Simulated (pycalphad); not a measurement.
CALPHAD calculation (pycalphad, COST 507 light-alloy database (1999)), 1 atm. The data set is of 1999 and partly superseded. Kinetics are ignored, which matters at the lower temperatures.

# Al-74.6Cu (wt.%): equilibrium cooling sequence

```
T (K)               phases above              phases below
------  ------------------------  ------------------------
1174.3                    liquid              bcc + liquid
1124.1              bcc + liquid     ALCU_EPSILON + liquid
1008.7     ALCU_EPSILON + liquid              ALCU_EPSILON
857.5               ALCU_EPSILON  ALCU_EPSILON + ALCU_ZETA
855.8   ALCU_EPSILON + ALCU_ZETA    ALCU_DELTA + ALCU_ZETA
```

Changes were sought between steps of 40 K, so a narrower field can be missed.

Database names, with the compositions (at.%) that they take in these runs: ALCU_EPSILON: Cu 55-57 Al 43; ALCU_ZETA: Cu 55 Al 45; ALCU_DELTA: Cu 60 Al 40.
